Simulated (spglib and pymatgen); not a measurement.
**MgGa5 in P-62m**

Space group P-62m (No. 189); a = 5.098 Å, b = 5.098 Å, c = 4.862 Å, α = 90.00°, β = 90.00°, γ = 120.00°

| atom | site | symmetry | x | y | z |
|---|---|---|---|---|---|
| Mg | 1b | -62m | 0.0000 | 0.0000 | 0.5000 |
| Ga | 3f | m2m | 0.0000 | 0.6583 | 0.0000 |
| Ga | 2d | -6.. | 0.3333 | 0.6667 | 0.5000 |

Q: How many optical modes are there at Γ, of which symmetry, and which show in IR and Raman spectra?

A: Point group -6m2, 6 atoms in the primitive cell, 18 modes. Γ = A1' + A2' + 5E' + A1'' + 3A2'' + E''. Acoustic: E' + A2''. IR active: 4E' + 2A2''. Raman active: A1' + 4E' + E''. Silent: A2' + A1''. (Labels as in phonopy's character tables, standard setting.)…

Structure: Materials Project mp-1094651, relaxed with DFT. Worked out with spglib and pymatgen to 0.01 Å.
